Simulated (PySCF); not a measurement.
Gas-phase reaction: 4 CH2CHF + C6H6 ⇌ CH2FCF3 + 4 C3H4 (propyne)

Computed with PySCF (xtb for GFN2) and rigid-rotor harmonic-oscillator thermochemistry at 1 bar. † marks an energy on the PBE0/def2-TZVP geometry and frequencies; other levels use their own. MP2 and CCSD(T) freeze the core. 6-31G* has spherical d functions here. All species are closed-shell singlets. B3LYP is the form with VWN-RPA correlation. MP2 isn't extrapolated to the basis-set limit; its ΔH°(298 K) is 296.0 kJ in def2-SVP and 304.2 kJ in def2-TZVPP. CCSD(T) isn't extrapolated to the basis-set limit. The harmonic model lacks anharmonicity and excited electronic states, which grow with temperature; levels with a mode under 35 cm⁻¹ are left out. Internal rotation in CH2FCF3 is treated as a harmonic vibration of one conformer, which makes the entropy rough.

```json
[
 {"level": "B3LYP/6-31G*", "ΔE electronic, kJ": "376", "ΔH°(298 K), kJ": "361", "ΔS°(298 K), J/K": "31", "ΔG°(1800 K), kJ": "270"},
 {"level": "BLYP/def2-TZVP†", "ΔE electronic, kJ": "364", "ΔH°(298 K), kJ": "350", "ΔS°(298 K), J/K": "26", "ΔG°(1800 K), kJ": "270"},
 {"level": "CCSD(T)/def2-SVP†", "ΔE electronic, kJ": "333", "ΔH°(298 K), kJ": "319", "ΔS°(298 K), J/K": "26", "ΔG°(1800 K), kJ": "239"},
 {"level": "GFN2-xTB", "ΔE electronic, kJ": "329", "ΔH°(298 K), kJ": "319", "ΔS°(298 K), J/K": "38", "ΔG°(1800 K), kJ": "218"},
 {"level": "MP2/def2-SVP†", "ΔE electronic, kJ": "310", "ΔH°(298 K), kJ": "296", "ΔS°(298 K), J/K": "26", "ΔG°(1800 K), kJ": "216"},
 {"level": "PBE/def2-SVP", "ΔE electronic, kJ": "406", "ΔH°(298 K), kJ": "392", "ΔS°(298 K), J/K": "28", "ΔG°(1800 K), kJ": "307"},
 {"level": "PBE0/def2-TZVP", "ΔE electronic, kJ": "386", "ΔH°(298 K), kJ": "372", "ΔS°(298 K), J/K": "26", "ΔG°(1800 K), kJ": "292"},
 {"level": "LDA/def2-TZVP†", "ΔE electronic, kJ": "423", "ΔH°(298 K), kJ": "409", "ΔS°(298 K), J/K": "26", "ΔG°(1800 K), kJ": "329"},
 {"level": "ωB97M-V/def2-TZVP†", "ΔE electronic, kJ": "349", "ΔH°(298 K), kJ": "335", "ΔS°(298 K), J/K": "26", "ΔG°(1800 K), kJ": "255"},
 {"level": "ωB97X-V/def2-TZVP†", "ΔE electronic, kJ": "357", "ΔH°(298 K), kJ": "343", "ΔS°(298 K), J/K": "26", "ΔG°(1800 K), kJ": "263"}
]
```
ΔH° is lowest at MP2/def2-SVP† and highest at LDA/def2-TZVP†. No reference value is set beside these.
